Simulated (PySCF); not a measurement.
Gas-phase reaction: B2H6 + 2 BF → 2 BH2F + 2 BH

Computed with PySCF and rigid-rotor harmonic-oscillator thermochemistry at 1 bar. † marks an energy on the PBE0/def2-TZVP geometry and frequencies; other levels use their own. CCSD(T) freezes the core. All species are closed-shell singlets. BH2F: computed as isolated molecules; such fragments, hydroxides, amides, oligomers or adducts are transient or little studied in the gas. CCSD(T) isn't extrapolated to the basis-set limit; its ΔH°(298 K) is 422.4 kJ in def2-SVP and 432.8 kJ in def2-TZVPP. The harmonic model lacks anharmonicity and excited electronic states, which grow with temperature; levels with a mode under 35 cm⁻¹ are left out.

```json
[
 {"level": "BLYP/def2-TZVP†", "ΔE electronic, kJ": "465", "ΔH°(298 K), kJ": "438", "ΔS°(298 K), J/K": "155", "ΔG°(1600 K), kJ": "184"},
 {"level": "CCSD(T)/def2-SVP†", "ΔE electronic, kJ": "450", "ΔH°(298 K), kJ": "422", "ΔS°(298 K), J/K": "155", "ΔG°(1600 K), kJ": "168"},
 {"level": "HF/def2-TZVP†", "ΔE electronic, kJ": "368", "ΔH°(298 K), kJ": "340", "ΔS°(298 K), J/K": "155", "ΔG°(1600 K), kJ": "86"},
 {"level": "PBE/def2-SVP", "ΔE electronic, kJ": "519", "ΔH°(298 K), kJ": "494", "ΔS°(298 K), J/K": "154", "ΔG°(1600 K), kJ": "245"},
 {"level": "PBE0/def2-SVP†", "ΔE electronic, kJ": "506", "ΔH°(298 K), kJ": "478", "ΔS°(298 K), J/K": "155", "ΔG°(1600 K), kJ": "224"}
]
```
ΔH° is lowest at HF/def2-TZVP† and highest at PBE/def2-SVP. No reference value is set beside these.
